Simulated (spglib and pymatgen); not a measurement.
Zr3Tl2(CuS4)2 in C2/m

Space group C2/m (No. 12); a = 14.543 Å, b = 3.718 Å, c = 14.012 Å, α = γ = 90.00°, β = 114.68°

```csv
atom,site,symmetry,x,y,z
Zr,2a,2/m,0.0000,0.0000,0.0000
Zr,4i,m,0.1547,0.0000,0.3814
Tl,4i,m,0.1733,0.0000,0.8016
Cu,4i,m,0.0409,0.5000,0.1961
S,4i,m,0.1389,0.0000,0.1910
S,4i,m,0.2084,0.0000,0.5815
S,4i,m,0.0227,0.5000,0.3510
S,4i,m,0.3974,0.0000,0.0420
```

Q: Expand the sites to the full conventional cell.

A: 30 atoms, in fractional coordinates:

| atom | x | y | z |
|---|---|---|---|
| Zr | 0.0000 | 0.0000 | 0.0000 |
| Zr | 0.5000 | 0.5000 | 0.0000 |
| Zr | 0.1547 | 0.0000 | 0.3814 |
| Zr | 0.3453 | 0.5000 | 0.6186 |
| Zr | 0.6547 | 0.5000 | 0.3814 |
| Zr | 0.8453 | 0.0000 | 0.6186 |
| Tl | 0.1733 | 0.0000 | 0.8016 |
| Tl | 0.3267 | 0.5000 | 0.1984 |
| Tl | 0.6733 | 0.5000 | 0.8016 |
| Tl | 0.8267 | 0.0000 | 0.1984 |
| Cu | 0.0409 | 0.5000 | 0.1961 |
| Cu | 0.4591 | 0.0000 | 0.8039 |
| Cu | 0.5409 | 0.0000 | 0.1961 |
| Cu | 0.9591 | 0.5000 | 0.8039 |
| S | 0.1389 | 0.0000 | 0.1910 |
| S | 0.3611 | 0.5000 | 0.8090 |
| S | 0.6389 | 0.5000 | 0.1910 |
| S | 0.8611 | 0.0000 | 0.8090 |
| S | 0.2084 | 0.0000 | 0.5815 |
| S | 0.2916 | 0.5000 | 0.4185 |
| S | 0.7084 | 0.5000 | 0.5815 |
| S | 0.7916 | 0.0000 | 0.4185 |
| S | 0.0227 | 0.5000 | 0.3510 |
| S | 0.4773 | 0.0000 | 0.6490 |
| S | 0.5227 | 0.0000 | 0.3510 |
| S | 0.9773 | 0.5000 | 0.6490 |
| S | 0.1026 | 0.5000 | 0.9580 |
| S | 0.3974 | 0.0000 | 0.0420 |
| S | 0.6026 | 0.0000 | 0.9580 |
| S | 0.8974 | 0.5000 | 0.0420 |

Coordinates from mp-1207410 of the Materials Project (computed, not measured). Worked out with spglib and pymatgen to 0.01 Å.
